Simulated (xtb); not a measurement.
Species: CH3BrSi, SMILES `C=[SiH]Br` (charge 0, multiplicity 1).

**Question.** Give a relaxed geometry from GFN2-xTB (xtb 6.7.1).

**Answer.** the end point of this relaxation (outside a Z-matrix the atoms follow the SMILES, hydrogens last).
Z-matrix (Å, degrees):
```
Si
H 1 1.4452
C 1 1.7460 2 136.43
H 3 1.0747 1 122.65 2 0.10
H 3 1.0770 4 116.04 1 -179.87
Br 1 2.2344 2 104.44 3 -179.92
```
